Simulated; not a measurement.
# λ, α²F and ρ(T) of LaZnSi in the AlB2 type, part 2 of 3

Wanted: the electron–phonon coupling λ, α²F(ω) and the phonon-limited resistivity of LaZnSi in the AlB2 type, on meshes from cheap to dear.

DFT PBE, scalar-relativistic, plane waves, PAW; PAW set soft_1.

So far. Step 2 (Relaxation): The largest force is now zero by symmetry and the largest stress component 0.0025 GPa. Step 3 (Tight relaxation): The largest force is now zero by symmetry and the largest stress component 0.0014 GPa, small enough for phonons. The relaxed cell has a = 4.228, c = 4.392 Å (conventional setting).

The structure was built from a prototype and need not be the compound's stable phase.

### 4. Phonons: q 2×2×2, k 4×4×4

Couplings are defined for a stable lattice alone, so phonons come first.

input.yaml reads:

```yaml
crystal:
  lattice:
    - [4.2277001005, 0.0, 0.0]
    - [-2.1138500502, 3.6612956866, 0.0]
    - [0.0, 0.0, 4.3922110645]
  atoms:
    - { symbol: La, position: [0.0, 0.0, 0.0] }
    - { symbol: Si, position: [0.3333333333, 0.6666666667, 0.5] }
    - { symbol: Zn, position: [0.6666666667, 0.3333333333, 0.5] }
kpoints:
  mp_grid: { grid: [4, 4, 4] }
hamiltonian:
  xc: pbe
  pseudopotentials: { kind: paw, paw: { folder: soft_1 } }
scf:
  occupations: { method: methfessel_paxton, width: 0.2 }
output:
  eigenvalues: true
phonons:
  method: dfpt
  qmesh: [2, 2, 2]
  temperatures: { t_max: 1000, t_step: 50 }
  qpath:
    path:
      - [[0.0, 0.0, 0.0], [0.5, 0.0, 0.0], [0.33333333, 0.33333333, 0.0], [0.0, 0.0, 0.0], [0.0, 0.0, 0.5], [0.5, 0.0, 0.5], [0.33333333, 0.33333333, 0.5], [0.0, 0.0, 0.5]]
      - [[0.5, 0.0, 0.5], [0.5, 0.0, 0.0]]
      - [[0.33333333, 0.33333333, 0.5], [0.33333333, 0.33333333, 0.0]]
    npoints: 10
```

Started as:

```
$ dft run input.yaml --threads 4 --pin off --max-ram 12288MiB --backend cpu --events-out ev --progress --plain --runs-dir out
```

Numbers of over 12 decimals in the logs are rounded to 6 here.

Output:

```text
[...]
Crystal: 3 atoms, lattice volume = 67.986 Å³
Basis set: ecut = 420 eV, 1317 PW (Γ), exchange–correlation on 60×60×60 points (8 copies of the dense FFT grid, shifted against one another)
Bands: 18, of which v1, the nominal top of the filled ones, is band 14 counted from 1 (13 counted from 0)
Symmetry: 12 space group operations
k-points: 12 of 64 (time reversal used)
[...]
SCF iter   1: F=—  HF=-10208.345376 eV  |F-HF|=—  |Δ(HF+E_count)|=         —  Δρ=1.06e-1  dr2=6.49e0  ethr=3.10e-3  ⟨swp⟩=4.9  Hψ=1109  notcnv=0
[...]
SCF iter  13: F=-10206.999036 eV  HF=-10206.999036 eV  |F-HF|=1.82e-12  |Δ(HF+E_count)|=  5.46e-12  S|Δr|=    0.00e0  Δρ=4.74e-8  dr2=1.21e-12  ethr=1.00e-12  ⟨swp⟩=5.2  Hψ=909  notcnv=0
SCF 1 converged in 13 iterations: F = -10206.999036 eV  dr2 = 1.21e-12
[...]
phonons: the bands overlap, so this run is a metal and interpolates without the dipole-dipole term. If the crystal is really an insulator or semiconductor, its LO-TO splitting is missing
NSCF: frozen V_eff on 12 k-points
WARN: eigensolver did not converge in 7 slots of this pass, the one above among them; of largest residual over every band (k=3): 1 band(s) unlocked (lowest unlocked band 17, counted from 0; max residual 1.36e-2 eV among the unlocked bands, 1.36e-2 eV over every band); of lowest unlocked band (k=3): band 17
[...]
DFPT response loops at q = (0, 0, 0) (fractional): preconditioner auto → Kerker (q_TF=auto, 2.339 Å⁻¹) (partly filled bands, converged f_vac=0.000); β = 1.00, the filter's whole step (`scf.mixing.beta` (0.50) is not read by the response loops under this deck's `scf.mixing.preconditioner`; to damp them name `kerker` or `kerker_dos`, under which they read `scf.mixing.beta`, and type it under 1.00, their step now; both keys bind the ground state too); Broyden in place of MSR1
[...]
SCF converged after 13 iterations
Stability not checked: this state was not tested for a lower state beside it, because cold or Methfessel-Paxton smearing, or corrected tetrahedra, fill the levels in a way that the test cannot read (fill_not_monotonic; see scf.lower_state_search)
Free energy (F): -10206.999036 eV
[...]
Internal energy: -10206.987201 eV  (E = F + TS)
E sigma→0 (E₀):  -10206.996077 eV
Entropy (-TS):   -0.011835 eV (-3.945 meV/atom)
Fermi energy:    10.093617 eV
[...]
--- Band table (eV; the first three rows and the last of 12) ---
  k-point 0: bands = [... 10 lower, 9.3326, 9.3326, 9.6800, 9.7547, 10.8883, 11.9598, 11.9598, 12.1982]
  k-point 1: bands = [... 10 lower, 7.7218, 9.6691, 9.6691, 11.1003, 11.3191, 11.5435, 11.5435, 12.1132]
  k-point 2: bands = [... 10 lower, 6.5043, 10.1523, 10.1523, 11.1720, 11.1720, 11.6848, 11.7558, 11.7558]
  k-point 11: bands = [... 10 lower, 5.4375, 8.1775, 8.6546, 9.7706, 12.0458, 12.1330, 12.1540, 12.2788]
--- Phonons (Γ-DFPT): 6 representative perturbations + reference (Σ response iterations 19) ---
  ASR residual: 4.816e-5 → 0.000e0 eV/Å²; symmetrization residual: 2.314e-6 eV/Å²
  ASR residual per site (eV/Å²): 2.25e-5 4.47e-5 4.82e-5
  Γ frequencies (cm⁻¹): 0.00 0.00 0.00 105.34 134.42 134.42 175.37 308.66 308.66
--- Phonons (arbitrary-q DFPT): 4 irreducible q on the 2×2×2 mesh ---
  q = [0.0000, 0.0000, 0.0000] (star 1, of the zone-centre solve; hermiticity 5.93e-7, symmetrization 7.69e-11): -0.00 0.00 0.00 105.34 134.42 134.42 175.37 308.66 308.66
  q = [0.0000, 0.0000, -0.5000] (star 1, 6 solved perturbations in 99 linear systems a pass and spin channel, the states on 21 of 64 k-point pairs; hermiticity 3.31e-7, symmetrization 1.71e-9): 11.26 95.53 95.53 106.03 106.03 128.23 165.78 307.40 307.40
  q = [0.0000, -0.5000, 0.0000] (star 3, 9 solved perturbations on 21 of 64 k-point pairs; hermiticity 6.26e-7, symmetrization 1.01e-10): 74.42 75.73 93.85 114.70 122.69 146.88 182.56 294.99 313.22
[...]
sum rule: each row above includes the acoustic sum rule's correction from the zone centre's row sums; it moved no ω² by more than (0.66 cm⁻¹)²
  mesh force constants: q→R imaginary residual 1.32e-17; ASR residual 4.816e-5 → 0.000e0 eV/Å²; symmetrization residual 8.882e-15 eV/Å²
  interpolated dispersion: 93 rows × 9 modes
  density of states and harmonic sums: on the 18×18×14 q-mesh, interpolated from the force constants of a 2×2×2 supercell (no non-analytic term)
  largest difference from the sums on the solved wave vectors: F 6.96e-2 eV, S 1.02e-4 and C_V 3.23e-5 eV/K
  zero-point energy: 0.085856 eV/cell   skipped modes (ω ≤ 0): 3   left out of the sums: 7.35e-5 of the cell's modes: C_V's classical limit lies that fraction below 3 k_B per atom; for a crystal, a wire or a layer, F and S can be off by more, and a phonons.interpolated_qmesh denser along its periods is the remedy for the sampling
```

Wall time 24 s (4 threads of Intel Xeon at 2.80GHz (Skylake/Cascade Lake), shared host); peak memory 0.64 GiB.

Numbers from this step:

```yaml
zero_point_energy: 0.08586 eV/cell
share_of_imaginary_modes_in_the_plain_interpolation_between_solved_wavevectors: 0
highest_frequency_solved_or_plainly_interpolated: 313.3 cm⁻¹
debye_temperature_second_moment: 328 K
```

Solved on the 2×2×2 mesh alone; all other wavevectors are interpolated. The phonon branches at the labelled points (cm⁻¹):

| point | branch 1 | branch 2 | branch 3 | branch 4 | branch 5 | branch 6 | branch 7 | branch 8 | branch 9 |
| --- | --- | --- | --- | --- | --- | --- | --- | --- | --- |
| Γ | 0 | 0 | 0 | 105 | 134 | 134 | 175 | 309 | 309 |
| halfway | 55 | 64 | 76 | 107 | 129 | 146 | 163 | 304 | 311 |
| M | 74 | 76 | 94 | 115 | 123 | 147 | 183 | 295 | 313 |
| halfway | 76 | 83 | 94 | 111 | 128 | 146 | 184 | 294 | 313 |
| K | 80 | 91 | 93 | 104 | 134 | 144 | 186 | 292 | 313 |
| halfway | 62 | 70 | 82 | 107 | 129 | 152 | 160 | 303 | 312 |
| Γ | 0 | 0 | 0 | 105 | 134 | 134 | 175 | 309 | 309 |
| halfway | 56 | 56 | 63 | 96 | 127 | 127 | 172 | 308 | 308 |
| A | 11 | 96 | 96 | 106 | 106 | 128 | 166 | 307 | 307 |
| halfway | 39 | 90 | 99 | 103 | 112 | 156 | 164 | 301 | 304 |
| L | 47 | 84 | 96 | 104 | 118 | 163 | 182 | 294 | 301 |
| halfway | 44 | 87 | 90 | 102 | 130 | 164 | 180 | 287 | 307 |
| H | 43 | 86 | 91 | 99 | 139 | 164 | 178 | 282 | 310 |
| halfway | 41 | 90 | 98 | 99 | 119 | 161 | 164 | 297 | 306 |
| A | 11 | 96 | 96 | 106 | 106 | 128 | 166 | 307 | 307 |
| jump to L | 47 | 84 | 96 | 104 | 118 | 163 | 182 | 294 | 301 |
| halfway | 61 | 90 | 93 | 105 | 120 | 155 | 183 | 294 | 307 |
| M | 74 | 76 | 94 | 115 | 123 | 147 | 183 | 295 | 313 |
| jump to H | 43 | 86 | 91 | 99 | 139 | 164 | 178 | 282 | 310 |
| halfway | 68 | 85 | 95 | 98 | 137 | 154 | 183 | 287 | 312 |
| K | 80 | 91 | 93 | 104 | 134 | 144 | 186 | 292 | 313 |

The phonon branches as a text plot (rows in cm⁻¹):

```
    307 |********************************************************
    294 |     **********              *****    ***    *****   ***
    281 |                                  ****            ***
    268 |
    255 |
    242 |
    228 |
    215 |
    202 |
    189 |        ****                                  ***    ***
    176 |**   ***    **   ******       *********      *   ****
    163 |  ***         ***      ************************   ***
    150 |   *************            *                  ***   ***
    137 |***       ***   *****     **      ****   **       ******
    124 |   *******   ***     *****     ***    ***  *******
    111 |********************   ********          ****  ***
     98 |      *****         *** ********************************
     85 |    **  ********            *************    **** ******
     72 |  ********  ****      **                        **   *
     59 |  ***          **    **                       **    *
     46 | **             **   * *     ************    *    **
     33 | *               *  *      **            *
     20 |**                * *   ***               **
      7 |*                  *                        *
         Γ      M   K       Γ     A      L   H      A|L   M|H   K
```

Lowest modes at the softest wavevector of the mesh. The modes at q = (0.000, 0.000, 0.500) (shares of kinetic energy by element, %):

```csv
mode,frequency (cm⁻¹),La %,Si %,Zn %
1,11.3,0,13,87
2,95.5,100,0,0
3,95.5,100,0,0
4,106.0,0,25,75
5,106.0,0,25,75
6,128.2,100,0,0
```

Displacements in mode 1 (11.3 cm⁻¹), the largest set to 1, in the home cell:
```
La1  0.00  0.00  0.00
Si2  0.00  0.00 -0.58
Zn3  0.00  0.00  1.00
```

Displacements in mode 3 (95.5 cm⁻¹), the largest set to 1, in the home cell:
```
La1 0.00 1.00 0.00
Si2 0.00 0.00 0.00
Zn3 0.00 0.00 0.00
```

Among the solved wavevectors the lowest mode, translations apart, is 11.3 cm⁻¹, so these are real on this k mesh.

### 5. Coupling and resistivity: q 2×2×2, k 4×4×4, scattering 8×8×8

The cheapest meshes give a first estimate and the cost of a run.

Edit input.yaml of step 4 so:

```diff
@@ -28 +28,6 @@
     npoints: 10
+  electrical_resistivity:
+    mesh: [8, 8, 8]
+    temperatures: [20.0, 50.0, 77.0, 100.0, 150.0, 200.0, 300.0, 400.0, 600.0, 800.0]
+  superconductivity: { mesh: [8, 8, 8], eliashberg_equations: false }
+  electron_occupations: "off"
```

Output:

```text
[...]
Crystal: 3 atoms, lattice volume = 67.986 Å³
Basis set: ecut = 420 eV, 1317 PW (Γ), exchange–correlation on 60×60×60 points (8 copies of the dense FFT grid, shifted against one another)
Bands: 18, of which v1, the nominal top of the filled ones, is band 14 counted from 1 (13 counted from 0)
Symmetry: 12 space group operations
k-points: 12 of 64 (time reversal used)
[...]
SCF iter   1: F=—  HF=-10208.345376 eV  |F-HF|=—  |Δ(HF+E_count)|=         —  Δρ=1.06e-1  dr2=6.49e0  ethr=3.10e-3  ⟨swp⟩=4.9  Hψ=1109  notcnv=0
[...]
SCF iter  13: F=-10206.999036 eV  HF=-10206.999036 eV  |F-HF|=1.82e-12  |Δ(HF+E_count)|=  5.46e-12  S|Δr|=    0.00e0  Δρ=4.74e-8  dr2=1.21e-12  ethr=1.00e-12  ⟨swp⟩=5.2  Hψ=909  notcnv=0
SCF 1 converged in 13 iterations: F = -10206.999036 eV  dr2 = 1.21e-12
[...]
SCF iter   1: F=—  HF=-10208.345376 eV  |F-HF|=—  |Δ(HF+E_count)|=         —  Δρ=1.06e-1  dr2=6.49e0  ethr=3.10e-3  ⟨swp⟩=4.9  Hψ=1109  notcnv=0
[...]
SCF iter  13: F=-10206.999036 eV  HF=-10206.999036 eV  |F-HF|=3.64e-12  |Δ(HF+E_count)|=    0.00e0  S|Δr|=    0.00e0  Δρ=4.78e-8  dr2=1.25e-12  ethr=1.00e-12  ⟨swp⟩=3.0  Hψ=483  notcnv=0
SCF 2 converged in 13 iterations: F = -10206.999036 eV  dr2 = 1.25e-12
[...]
SCF converged after 13 iterations
[...]
Free energy (F): -10206.999036 eV
[...]
Internal energy: -10206.987201 eV  (E = F + TS)
E sigma→0 (E₀):  -10206.996077 eV
Entropy (-TS):   -0.011835 eV (-3.945 meV/atom)
Fermi energy:    10.093617 eV
[...]
--- Band table (eV; the first three rows and the last of 12) ---
  k-point 0: bands = [... 10 lower, 9.3326, 9.3326, 9.6800, 9.7547, 10.8883, 11.9598, 11.9598, 12.1982]
  k-point 1: bands = [... 10 lower, 7.7218, 9.6691, 9.6691, 11.1003, 11.3191, 11.5435, 11.5435, 12.1132]
  k-point 2: bands = [... 10 lower, 6.5043, 10.1523, 10.1523, 11.1720, 11.1720, 11.6848, 11.7558, 11.7558]
  k-point 11: bands = [... 10 lower, 5.4375, 8.1775, 8.6546, 9.7706, 12.0458, 12.1330, 12.1540, 12.2788]
[...]
ASR residual: 5.046e-5 → 0.000e0 eV/Å²; symmetrization residual: 1.245e-7 eV/Å²
  ASR residual per site (eV/Å²): 1.90e-5 4.53e-5 5.05e-5
  Γ frequencies (cm⁻¹): 0.00 0.00 0.00 105.34 134.42 134.42 175.37 308.66 308.66
--- Phonons (arbitrary-q DFPT): 4 irreducible q on the 2×2×2 mesh ---
[...]
interpolated dispersion: 93 rows × 9 modes
[...]
--- Electrical resistivity: potentials and phonons of a 2×2×2 supercell ---
  scattering by harmonic phonons alone, with no dipole-dipole term; scattering by other electrons, impurities, surfaces and spin disorder is left out, and so is spin–orbit coupling
  the resistivity is that of a variational response, whose dependence on the energy is improved iteratively
  at the Fermi level of each mesh (of a tensor a third of its trace):
           mesh   spin    states/(eV spin)  plasma energy (eV)         λ      λ_tr    ħω_log (meV)
          8×8×8                     0.9966              3.2153    0.8801    0.8971           7.299
          4×4×4                     1.2932              2.8344    1.6041    1.6617           4.098
  resistivity on the deck's mesh, µΩ·cm:
     T (K)       trace/3  mesh converged            xx            yy            zz    lowest order   relaxation time
     20.00     8.9750e-1              no     7.5819e-1     7.5819e-1      1.1761e0        2.1596e0         9.9662e-1
     50.00      1.0245e1              no      7.5100e0      7.5100e0      1.5714e1        1.3118e1          9.8223e0
     77.00      2.0863e1              no      1.5205e1      1.5205e1      3.2178e1        2.4343e1          1.9607e1
    100.00      2.9887e1              no      2.1800e1      2.1800e1      4.6061e1        3.3970e1          2.7948e1
    150.00      4.9097e1              no      3.5962e1      3.5962e1      7.5368e1        5.4878e1          4.5753e1
    200.00      6.7861e1              no      4.9923e1      4.9923e1      1.0374e2        7.5803e1          6.3168e1
    300.00      1.0429e2              no      7.7377e1      7.7376e1      1.5812e2        1.1759e2          9.7052e1
    400.00      1.3895e2              no      1.0387e2      1.0387e2      2.0910e2        1.5851e2          1.2936e2
    600.00      2.0180e2              no      1.5268e2      1.5268e2      3.0005e2        2.3580e2          1.8816e2
    800.00      2.5661e2              no      1.9575e2      1.9575e2      3.7831e2        3.0745e2          2.3976e2
  mean free path at 20 K (of a tensor a third of its trace): 622 nm by what each carries, 223 by the Fermi surface alone
[...]
Hall coefficient in a weak field at 300 K (a third of the trace): 5.995e-11 m³/C (how far it moves between the two finest meshes is not known); by each state's relaxation time: 8.930e-11 m³/C; by a constant relaxation time: 5.862e-11 m³/C
[...]
the resistivity times a path that all electrons share, by the Fermi surface of the deck's mesh alone (a third of the trace): 1.955e-15 Ω·m²
  not converged in the mesh (λ; λ_tr; the resistivity at 20 K by 805.19 %; the resistivity at 50 K by 338.37 %; the resistivity at 77 K by 273.18 %; the resistivity at 100 K by 252.93 %; the resistivity at 150 K by 236.31 %; the resistivity at 200 K by 231.18 %; the resistivity at 300 K by 229.70 %; the resistivity at 400 K by 230.99 %; the resistivity at 600 K by 233.10 %; the resistivity at 800 K by 233.31 %): betw [...]
  vibrations of 8 cells: unjudged by the run; compare a larger repeat
  the changes of the potential over all sites missed a rigid shift's by 0.00 % (the site terms' by 0.02 %)
  between the force constants' wavevectors the phonons are obtained by Fourier interpolation alone: phonons.electron_occupations is off
--- Superconductivity: potentials and phonons of a 2×2×2 supercell ---
  pairing by harmonic phonons, in the closed forms alone; spin fluctuations are left out, and so is spin–orbit coupling
           mesh         λ    ħω_log (meV)  μ* declared at (meV)
          8×8×8    0.8801           7.299               11.995
          4×4×4    1.6041           4.098                9.716
  λ by the species' shares of the modes' patterns: La 0.2548, Si 0.1201, Zn 0.5052
  transition temperature on the deck's mesh (K), isotropic and anisotropic, restricted to the Fermi surface (FSR) and over the full bandwidth (FBW), and the last with the density of states resolved in a narrower window:
        μ*   McMillan   Allen–Dynes      iso. FSR      iso. FBW    aniso. FSR    aniso. FBW  narrow window
      0.08      5.323         5.698             -             -             -             -              -
      0.10      4.768         5.070             -             -             -             -              -
      0.12      4.229         4.471             -             -             -             -              -
      0.13      3.966         4.183             -             -             -             -              -
      0.14      3.709         3.903             -             -             -             -              -
      0.16      3.212         3.366             -             -             -             -              -
      0.20      2.299         2.392             -             -             -             -              -
  not judged without the Eliashberg equations: between neighbouring meshes, the two finest first, λ moves by 82.26 %
  vibrations of 8 cells: unjudged by the run; compare a larger repeat
[...]
```

Run time: 51 s. Hardware: 4 threads; peak memory 0.83 GiB.

Numbers from this step:

| Property | Result |
| --- | --- |
| resistivity at 300 K | 104.3 μΩ cm, mean of the axes |
| coupling constant λ | 0.8801 |
| density of states at the Fermi level | 0.9966 states/eV a spin and cell |
| log mean phonon energy ħω_log | 7.299 meV |
| transport coupling constant λ_tr | 0.7856, 0.7856, 1.12 (xx, yy, zz) |
| Drude plasma energy | 3.453, 3.453, 2.676 eV (xx, yy, zz) |
| resistivity times mean free path | 18.06, 18.06, 22.54 × 10⁻¹⁶ Ω m² (xx, yy, zz) |
| second-moment phonon energy ħω₂ | 11.99 meV |

Resistivity, by row:

```csv
T (K),ρ_xx (μΩ cm),ρ_yy,ρ_zz,"ρ by Ziman's lowest order, mean","ρ by relaxation times, mean",within 2 % of the coarser mesh
20,0.7582,0.7582,1.176,2.16,0.9966,no
50,7.51,7.51,15.71,13.12,9.822,no
77,15.21,15.21,32.18,24.34,19.61,no
100,21.8,21.8,46.06,33.97,27.95,no
150,35.96,35.96,75.37,54.88,45.75,no
200,49.92,49.92,103.7,75.8,63.17,no
300,77.38,77.38,158.1,117.6,97.05,no
400,103.9,103.9,209.1,158.5,129.4,no
600,152.7,152.7,300,235.8,188.2,no
800,195.8,195.8,378.3,307.4,239.8,no
```

Some states were left unconverged by the eigensolver. By its own test the run is not converged in the mesh. λ = 0.880 and 104 μΩ cm at 300 K. The run's own test puts 230 % between its two finest meshes on the component of the resistivity at 300 K that moves most, so it is not converged. By the run's own test λ moves by 82 % between its two finest scattering meshes.

(Part 2 of 3 ends here.)

[Logs are printed without paths, hosts, clocks, repeated set-up lines and the standing remarks that a program may print on its own settings, such as how far it seeks lower states.]

[Hosts, paths, dates, database ids (printed as entryN), source tags and the programs' standing remarks are cut or masked in the printed files.]
